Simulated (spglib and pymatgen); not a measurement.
```cif
data_Cu3DyGa2
_chemical_formula_sum 'Dy1 Ga2 Cu3'
_space_group_name_H-M_alt 'P6/mmm'
_space_group_IT_number 191
_space_group_name_Hall '-P 6 2'
_cell_length_a 5.25493
_cell_length_b 5.25493
_cell_length_c 4.01553
_cell_angle_alpha 90.000
_cell_angle_beta 90.000
_cell_angle_gamma 120.000
loop_
_atom_site_label
_atom_site_type_symbol
_atom_site_symmetry_multiplicity
_atom_site_Wyckoff_symbol
_atom_site_fract_x
_atom_site_fract_y
_atom_site_fract_z
_atom_site_occupancy
Dy1 Dy 1 a 0.00000 0.00000 0.00000 1
Ga1 Ga 2 c 0.33333 0.66667 0.00000 1
Cu1 Cu 3 g 0.50000 0.50000 0.50000 1
```

Question: List the strongest reflections for Co Kα radiation (λ = 1.79026 Å).

Answer: Simulated powder pattern, Co Kα, λ = 1.79026 Å (kinematic, ideal powder, no thermal factors, no anomalous dispersion; the 30 strongest lines at most, above 1 %, up to 2θ = 90°):

```csv
2θ (°),d (Å),I/Imax (%),hkl
25.76,4.016,5.8,(0001)
34.59,3.011,43,(1 0 -1 1)
39.84,2.627,34,(1 1 -2 0)
46.33,2.275,34,(2 0 -2 0)
48.05,2.199,100,(1 1 -2 1)
52.95,2.008,23,(0002)
53.76,1.980,6.7,(2 0 -2 1)
68.26,1.595,15,(1 1 -2 2)
68.96,1.581,12,(2 1 -3 1)
72.33,1.517,6.2,(3 0 -3 0)
72.96,1.505,18,(2 0 -2 2)
78.22,1.419,24,(3 0 -3 1)
85.90,1.314,18,(2 2 -4 0)
88.39,1.284,3.3,(1 0 -1 3)
```

Structure: Materials Project mp-568354, relaxed with DFT. Worked out with spglib and pymatgen to 0.01 Å.
